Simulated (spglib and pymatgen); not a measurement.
Film: Pr3Pt2, R-3, hexagonal axes (No. 148), a = b = 9.0553 Å, c = 17.2174 Å, α = β = 90.00°, γ = 120.00°.

Substrate: TiO2, P4₂/mnm (No. 136), a = b = 4.5998 Å, c = 2.9592 Å, α = β = γ = 90.00°; face (100).

Question: How well do low-index faces of Pr3Pt2 match TiO2 (100)? Give a small common cell within about 3 % in length and 1 % in angle.

Answer: One answer among several that fit: lattice matching after Zur and McGill, cells up to 250 Å², about 3 % in length and 1 % in angle, strain as put on the film; geometry alone, chemistry at the interface ignored.

```
film face  film meshes  substrate meshes  area (Å²)  side 1 (Å)  side 2 (Å)  angle (°)  strain 1 (%)  strain 2 (%)
---------  -----------  ----------------  ---------  ----------  ----------  ---------  ------------  ------------
(001)                3                16      217.8        9.20       24.12       79.0          +1.6          +0.7
(100)             none                 –          –           –           –          –             –             –
(110)             none                 –          –           –           –          –             –             –
(012)                3                15      204.2        8.88       23.00       90.0          -2.0          -1.2
```

TiO2: The structure is the DFT-relaxed one (GGA, GGA+U or r2SCAN) of Materials Project entry mp-2657.

Coordinates from mp-1104177 of the Materials Project (computed, not measured). Analysis: spglib and pymatgen, 0.01 Å.
